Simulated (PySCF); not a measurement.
Gas-phase reaction: 3 SiH2Cl2 = SiCl2 + 2 SiH3 + 4 Cl

Method: PySCF energies plus ideal-gas RRHO corrections (1 bar). The comparison is the NASA 1993 polynomial table, which mixes measured and estimated data. After a fit of one offset per element over all species, the range-separated, M06-2X, PBE0/def2-QZVP and CCSD(T)/def2-TZVPP enthalpies, where run, lie to one side of the table for SiH3 (-20 kJ/mol): a fault of the table's entry, another state or a shared error of the levels is possible; this was not checked at source. † marks an energy on the PBE0/def2-TZVP geometry and frequencies; other levels use their own. MP2 and CCSD(T) freeze the core. 6-31G* has spherical d functions here. Open shells (unrestricted): SiH3 (multiplicity 2), Cl (multiplicity 2, electronic degeneracy 6); the rest are closed-shell singlets. Spin-orbit splitting is ignored; it lowers the true energy and changes the entropy of Cl. B3LYP is the form with VWN-RPA correlation. MP2 isn't extrapolated to the basis-set limit; its ΔH°(298 K) is 1559.3 kJ in def2-SVP and 1701.6 kJ in def2-TZVPP. CCSD(T) isn't extrapolated to the basis-set limit; its ΔH°(298 K) is 1482.6 kJ in def2-SVP and 1603.0 kJ in def2-TZVPP. The harmonic model lacks anharmonicity and excited electronic states, which grow with temperature; levels with a mode under 35 cm⁻¹ are left out. The table's entry may be an old estimate for SiH2Cl2, SiCl2, SiH3 (not checked at source).

```tsv
level	ΔH°(298 K), kJ	minus table	ΔG°(2000 K), kJ
table	1696.8	-	648.0
B3LYP/6-31G*	1502.5	-194.3	441.5
B3LYP/def2-TZVP†	1560.8	-136.0	499.3
CCSD(T)/def2-TZVPP†	1603.0	-93.8	541.5
HF/def2-TZVP†	1280.7	-416.1	219.2
M06-2X/def2-TZVP†	1653.6	-43.2	592.1
MP2/def2-SVP†	1559.3	-137.5	497.8
PBE/def2-TZVP†	1630.3	-66.5	568.8
LDA/def2-TZVP†	1860.2	163.4	798.7
```
